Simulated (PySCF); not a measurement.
Gas-phase reaction: TeF₄ + O₂ → TeO₂ + 2 F₂

Energies from PySCF, thermal terms from the rigid-rotor harmonic-oscillator model, ideal gas at 1 bar. † marks an energy on the PBE0/def2-TZVP geometry and frequencies; other levels use their own. MP2 and CCSD(T) freeze the core. Open shells (unrestricted): O₂ (multiplicity 3); the rest are closed-shell singlets. B3LYP is the form with VWN-RPA correlation. Te: scalar-relativistic def2 core potential, no spin-orbit coupling. MP2 isn't extrapolated to the basis-set limit; its ΔH°(298 K) is 879.9 kJ in def2-SVP and 865.8 kJ in def2-TZVPP. CCSD(T) isn't extrapolated to the basis-set limit; its ΔH°(298 K) is 857.5 kJ in def2-SVP and 857.7 kJ in def2-TZVPP. The harmonic model lacks anharmonicity and excited electronic states, which grow with temperature; levels with a mode under 35 cm⁻¹ are left out. Warning, large T1 diagnostic: TeO₂ (CCSD(T)/def2-TZVPP†).

ΔH° and ΔS° at 298 K: B3LYP/def2-TZVP† 905 kJ, 143 J/K; CCSD(T)/def2-TZVPP† 858 kJ, 143 J/K; HF/def2-TZVP† 1110 kJ, 143 J/K; MP2/def2-SVP† 880 kJ, 143 J/K; PBE/def2-SVP 858 kJ, 138 J/K.

**Question.** With the heat capacities included, give log10 K (1 bar) at 500, 800, 1000, 1800, 2000 K from B3LYP/def2-TZVP†, CCSD(T)/def2-TZVPP†, HF/def2-TZVP†, MP2/def2-SVP†, PBE/def2-SVP.

**Answer.** 
```
T (K)  B3LYP/def2-TZVP†  CCSD(T)/def2-TZVPP†  HF/def2-TZVP†  MP2/def2-SVP†  PBE/def2-SVP
-----  ----------------  -------------------  -------------  -------------  ------------
500               -87.1                -82.2         -108.6          -84.5         -82.4
800               -51.8                -48.8          -65.3          -50.2         -49.0
1000              -40.1                -37.6          -50.8          -38.8         -37.9
1800              -19.4                -18.0          -25.4          -18.7         -18.2
2000              -16.8                -15.6          -22.2          -16.2         -15.8
```
